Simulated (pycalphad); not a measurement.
All values are pycalphad results on the COST 507 light-alloy database (1999) (1 atm), not direct measurements. The data set is of 1999 and partly superseded. Amounts are mole fractions of atoms.

Task: Give the equilibrium state of Zn-2.1Cu (at.%) at 377 °C.

Result: hcp (Zn), fraction 0.956, with 1.6 Cu at.%; hcp, fraction 0.044, with 12.9 Cu at.%.

Task: Give the equilibrium state of Zn-2.1Cu (at.%) at 427 °C.

Result: liquid, fraction 0.975, with 1.8 Cu at.%; hcp, fraction 0.025, with 12.8 Cu at.%.

In Cu-Zn the hcp model also describes the ε phase near CuZn₄.
